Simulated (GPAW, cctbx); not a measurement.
## By hand: from a DFT structure factor to an extinction distance in Sn4TeSe3

Sn4TeSe3, Pm-3m (no. 221), a = 6.1415 Å, b = 6.1415 Å, c = 6.1415 Å, α = 90.00°, β = 90.00°, γ = 90.00°.

| atom | mult. | x | y | z |
| --- | --- | --- | --- | --- |
| Te1 | 1 | 1/2 | 1/2 | 1/2 |
| Sn1 | 3 | 1/2 | 0 | 1/2 |
| Sn2 | 1 | 0 | 0 | 0 |
| Se1 | 3 | 0 | 0 | 1/2 |

The cell is our own: ordered rocksalt alloy in the eight-atom cube, 3 of 4 Te sites given to Se.

A DFT run (GPAW, PBE, 600 eV, 4×4×4 k-points, Fermi–Dirac width 0.02 eV) gives the static X-ray structure factor of 111 as 40.648 e for the conventional cell; superposed free atoms give 41.236 e. **Problem.** Find the Fourier component V of the crystal potential and the two-beam extinction distance at 200 kV in both cases.

## 1. Geometry

The cell volume is Ω = 231.64 Å³ and d(111) = 3.5458 Å, so g = 1/d = 0.2820 Å⁻¹.

## 2. The nuclei

Electrons feel nuclei as well as electrons, so the nuclear charges are summed with the same phases.

Phase sums Σ exp(2πi h·x), turned so that the total is real and positive: Te -1.000, Sn +4.000, Se -3.000. Then F_Z = 52 × (-1.000) + 50 × (+4.000) + 34 × (-3.000) = 46.00 e. The electron term has the same sign for this reflection.

## 3. Mott–Bethe

Poisson's equation, term by term, gives V = (e/4πε₀)(F_Z − F)/(πΩg²), with e/4πε₀ = 14.3996 V Å.

The prefactor is 14.3996 × 3.5458²/(π × 231.64) = 0.24878 V per electron. Free atoms: (46.00 − 41.236) × 0.24878 = 1.185 V. Crystal: (46.00 − 40.648) × 0.24878 = 1.331 V. F changes by -1.43 % and V by +12.3 %: the same 0.59 e is measured against F_Z − F = 4.8 e in place of F = 41.2 e.

## 4. Extinction distance

In the two-beam case ξ = 1/(λU) with U = 2γm₀eV/h², that is ξ = 150.41 V Å²/(γλV).

At 200 kV, λ = 0.02508 Å and γ = 1.3914. Free atoms: ξ = 3637 Å. Crystal: ξ = 3237 Å. The thickness fringes go as sin²(πt/ξ), so the two patterns slip by a quarter of a period when t|1/ξ₁ − 1/ξ₀| = 1/4, at t ≈ 737 nm. Thermal motion, absorption and many-beam coupling, left out here, change a real pattern.

## 5. Answer

V(111) is 1.33 V against 1.19 V, and ξ is 3237 against 3637 Å. Limits: static atoms, two beams.

Run times and hardware (Sn4TeSe3), on shared hosts:

| program | run | level | atoms | k-mesh | cutoff | hardware | wall time |
| --- | --- | --- | --- | --- | --- | --- | --- |
| GPAW | relaxation | PBE | 8 | 4×4×4 | 650 eV | 4 MPI ranks of Arm Neoverse N1 | 1.7 min |
| GPAW | SCF and density | PBE | 8 | 4×4×4 | 600 eV | 4 MPI ranks of Arm Neoverse N1 | 45 s |
| cctbx | structure factors | – | – | – | – | 1 thread of Arm Neoverse N1 | 0.47 s |

Each time is that of one step. Some steps read the files of earlier runs, which need not all be listed here.
